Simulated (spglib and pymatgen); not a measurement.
## YOs2 in P6₃/mmc

Space group P6₃/mmc (No. 194); a = b = 5.278 Å, c = 8.931 Å, α = β = 90.00°, γ = 120.00°

```
atom  site  symmetry       x       y       z
----  ----  --------  ------  ------  ------
Y       4f       3m.  0.3333  0.6667  0.0656
Os      6h       mm2  0.3424  0.1712  0.2500
Os      2a      -3m.  0.0000  0.0000  0.0000
```

All Os atoms are moved by 0.15 Å along [100], the rest is kept.

**Question.** Which space group has the crystal after this change?

**Answer.** Orthorhombic, point group mm2 (order 4, from 24), Pearson symbol oS24. Geometry alone; nothing is said of energy. Sites in one of the equivalent settings:

Space group Ama2 (No. 40); a = 8.931 Å, b = 9.141 Å, c = 5.278 Å, α = 90.00°, β = 90.00°, γ = 90.00°

| atom | site | symmetry | x | y | z |
|---|---|---|---|---|---|
| Y | 8c | 1 | 0.0656 | 0.1667 | 0.5000 |
| Os | 4b | m.. | 0.2500 | 0.1712 | 0.0284 |
| Os | 4b | m.. | 0.2500 | 0.4144 | 0.2716 |
| Os | 4b | m.. | 0.7500 | 0.0856 | 0.2852 |
| Os | 4a | ..2 | 0.0000 | 0.0000 | 0.0284 |

Coordinates from mp-570670 of the Materials Project (computed, not measured). (spglib and pymatgen; tolerance 0.01 Å.)
